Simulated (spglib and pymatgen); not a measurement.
## CsEuCl₃ in Pm-3m

Space group Pm-3m (No. 221); a = b = c = 5.633 Å, α = β = γ = 90.00°

```csv
atom,site,symmetry,x,y,z
Cs,1a,m-3m,0.0000,0.0000,0.0000
Eu,1b,m-3m,0.5000,0.5000,0.5000
Cl,3c,4/mm.m,0.0000,0.5000,0.5000
```

Question: Decompose the zone-centre vibrations into irreducible representations and say which are IR or Raman active.

Answer: Point group m-3m, 5 atoms in the primitive cell, 15 modes. Γ = 4T1u + T2u. Acoustic: T1u. IR active: 3T1u. Raman active: none. Silent: T2u. (Labels as in phonopy's character tables, standard setting.)

The structure is the DFT-relaxed one (GGA, GGA+U or r2SCAN) of Materials Project entry mp-1068377. (spglib and pymatgen; tolerance 0.01 Å.)
